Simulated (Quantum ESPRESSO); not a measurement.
K₂NaBiBr₆, space group Fm-3m (No. 225):

```
CELL_PARAMETERS angstrom
      0.00000     5.74885     5.74885
      5.74885     0.00000     5.74885
      5.74885     5.74885     0.00000
ATOMIC_POSITIONS crystal
  K  0.75000 0.75000 0.75000
  K  0.25000 0.25000 0.25000
  Na 0.50000 0.50000 0.50000
  Bi 0.00000 0.00000 0.00000
  Br 0.75135 0.24865 0.24865
  Br 0.24865 0.75135 0.75135
  Br 0.24865 0.75135 0.24865
  Br 0.75135 0.24865 0.75135
  Br 0.24865 0.24865 0.75135
  Br 0.75135 0.75135 0.24865
```
Geometry: a computed entry of the Materials Project; it was not checked against measured cells. It is K2NaBiBr6 in Fm-3m; whether this form has been observed was not checked. Stability against distortions was not tested.

```csv
site,Wyckoff letter,site symmetry
K,c,-43m
Na,b,m-3m
Bi,a,m-3m
Br,e,4mm
```

Cores are frozen. Against all-electron runs on small test molecules, this scheme's |Vzz| missed by −5 % on Br.

### Question
Where does symmetry force the field gradient to vanish or to be axial, and what does a PBE PAW density (pw.x of a modified build of Quantum ESPRESSO, JTH datasets) with the all-electron reconstruction of Petrilli and co-workers give?

### Answer
| site | by symmetry | Vzz (a.u.) | η_Q |
|---|---|---|---|
| K | vanishes (cubic site) | 0 | – |
| Na | vanishes (cubic site) | 0 | – |
| Bi | vanishes (cubic site) | 0 | – |
| Br | axial, η = 0 (an axis of order 3 or more) | 2.190 | 0.00 |
